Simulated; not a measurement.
Planning a run of the program on GeSb2Te4 (R3m). The input:

```yaml
crystal:
  lattice:
    - [2.1547300807, 1.2440339921, 13.8970814052]
    - [-2.1547300807, 1.2440339921, 13.8970814052]
    - [0.0, -2.4880679842, 13.8970814052]
  atoms:
    - { symbol: Ge, position: [0.570457, 0.570457, 0.570457] }
    - { symbol: Sb, position: [0.426528, 0.426528, 0.426528] }
    - { symbol: Sb, position: [0.997988, 0.997988, 0.997988] }
    - { symbol: Te, position: [0.86977, 0.86977, 0.86977] }
    - { symbol: Te, position: [0.134165, 0.134165, 0.134165] }
    - { symbol: Te, position: [0.71137, 0.71137, 0.71137] }
    - { symbol: Te, position: [0.289721, 0.289721, 0.289721] }
kpoints:
  mp_grid: { grid: [6, 6, 6] }
hamiltonian:
  xc: pbe
  pseudopotentials: { kind: paw, paw: { folder: soft_1 } }
scf:
  occupations: { method: fixed }
gw:
  n_empty_bands: 363
  ecut_chi: 150
  qp_bands: [v1, c1]
  qp_kpoints: []
  bse:
    transition_bands: [v6, c6]
    qp_source: scissors
    spin: both
    broadening: 0.15
    e_max: 6
    de: 0.05
    n_excitons: 12
    scissors: 0.058
```

```sh
dft run input.yaml --threads 2 --pin off --max-ram 73728MiB --backend cuda --events-out ev --progress --plain --runs-dir out --devices 1 --max-vram 13GiB
```

Question: How long will it take on 1 × NVIDIA H100 80GB HBM3 (shared by 6 runs) with 2 threads of AMD EPYC 7R13 (Zen 3), shared host, and how much memory?

It took 14 min; on shared hardware allow 6.8 min to 27 min. Peak host memory was 8.5 GiB. The sizes that set the cost: 4337 plane waves a state, 32 irreducible k points, 417 bands summed, 975 plane waves in the screening, 7776 rows in the electron-hole matrix and 10 SCF cycles.

The kernel grows as the square of the matrix size, and full diagonalisation as its cube.

[Paths, hosts, dates, memory and timing lines, banners, echoed tables and standing remarks are left out of the program output.]

[Logs are printed without paths, hosts, clocks, repeated set-up lines and the standing remarks that a program may print on its own settings, such as how far it seeks lower states.]

[Runs of the session that timed out or met a known fault of the program may be left out.]

[Cells called generated may have been cut or substituted from an entry of the Crystallography Open Database or the Materials Project.]

[Hosts, paths, dates, database ids (printed as entryN), source tags and the programs' standing remarks are cut or masked in the printed files.]
